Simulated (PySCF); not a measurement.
Gas-phase reaction: 2 SiH₃ + CH₃CCl₃ = H₃SiSiCl₃ + C₂H₆

Computed with PySCF and rigid-rotor harmonic-oscillator thermochemistry at 1 bar. † marks an energy on the PBE0/def2-TZVP geometry and frequencies; other levels use their own. Open shells (unrestricted): SiH₃ (multiplicity 2); the rest are closed-shell singlets. B3LYP is the form with VWN-RPA correlation. H₃SiSiCl₃: computed as isolated molecules; such fragments, hydroxides, amides, oligomers or adducts are transient or little studied in the gas.

PBE/def2-SVP gives ΔH°(298 K) = -733 kJ.

### Question
What do B3LYP/def2-TZVP†, PBE0/def2-QZVP†, PBE0/def2-TZVP give?

### Answer
B3LYP/def2-TZVP†: -757 kJ; PBE0/def2-QZVP†: -766 kJ; PBE0/def2-TZVP: -765 kJ. For scale, ΔH°(298 K) is -733 kJ at this level, -787 kJ at ωB97M-V/def2-TZVP†, and runs from -787 to -631 kJ over the 19 levels computed († marks an energy on the PBE0/def2-TZVP geometry).
